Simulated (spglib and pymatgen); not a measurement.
## Ba2CeTaO6: one structure

This cell was written in a non-standard basis with a shifted origin.

```
CELL_PARAMETERS angstrom
     -3.19588    -2.27744    -4.71763
      6.73063    -5.95250    -5.58502
     -8.36603    -1.73245    -1.50894
ATOMIC_POSITIONS crystal
  Ba 0.53397 0.43269 0.07677
  Ba 0.51293 0.43993 0.58729
  Ce 0.02345 0.93631 0.33203
  O  0.96053 0.93974 0.09671
  O  0.89341 0.47330 0.16383
  O  0.08637 0.93288 0.56735
  O  0.15349 0.39932 0.50023
  O  0.59041 0.88288 0.54855
  O  0.45649 0.98974 0.11551
  Ta 0.02345 0.93631 0.83203
```

Task: Determine the space group and list the independent atoms.

Result: Monoclinic, point group 2/m, Pearson symbol mS20; the primitive cell holds 10 atoms. Sites, in one of the equivalent choices of origin:

Space group C2/m (No. 12); a = 10.580 Å, b = 6.113 Å, c = 6.156 Å, α = 90.00°, β = 125.23°, γ = 90.00°

```csv
atom,site,symmetry,x,y,z
Ba,4i,m,0.2484,0.0000,0.7447
Ce,2a,2/m,0.0000,0.0000,0.0000
Ta,2d,2/m,0.0000,0.5000,0.5000
O,4i,m,0.2699,0.0000,0.2165
O,8j,1,0.0280,0.2668,0.2982
```

Structure: Materials Project mp-1078874, relaxed with DFT. Analysis: spglib and pymatgen, 0.01 Å.
